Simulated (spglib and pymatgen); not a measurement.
The cell below is in an arbitrary setting: basis, origin, orientation and order of atoms are not standard.

```xyz
10
Lattice="0.0000 4.0575 4.0575 -8.1150 0.0000 0.0000 4.0575 4.0575 8.1150" Properties=species:S:1:pos:R:3 pbc="T T T"
Mn    -6.5049     3.0340     3.0598
O     -2.4474     3.0340     4.9900
O     -0.5173     3.0340     3.0598
O      1.6100     4.9641     7.1173
O      1.6100     3.0340     5.1872
O     -2.4474     5.1613     7.1173
O     -4.3776     3.0340     3.0598
Re    -2.4474     3.0340     3.0598
Sr    -0.4187     1.0052     1.0311
Sr    -4.4762     1.0052     1.0311
```

### Question
Reduce this cell to its standard setting and name the space group.

### Answer
Cubic, point group m-3m, Pearson symbol cF40; the primitive cell holds 10 atoms. Sites, in one of the equivalent choices of origin:

Space group Fm-3m (No. 225); a = 8.115 Å, b = 8.115 Å, c = 8.115 Å, α = 90.00°, β = 90.00°, γ = 90.00°

| atom | site | symmetry | x | y | z |
|---|---|---|---|---|---|
| Sr | 8c | -43m | 0.2500 | 0.2500 | 0.2500 |
| Mn | 4b | m-3m | 0.5000 | 0.5000 | 0.5000 |
| Re | 4a | m-3m | 0.0000 | 0.0000 | 0.0000 |
| O | 24e | 4m.m | 0.0000 | 0.0000 | 0.2378 |

The structure is the DFT-relaxed one (GGA, GGA+U or r2SCAN) of Materials Project entry mp-1205767. Worked out with spglib and pymatgen to 0.01 Å.
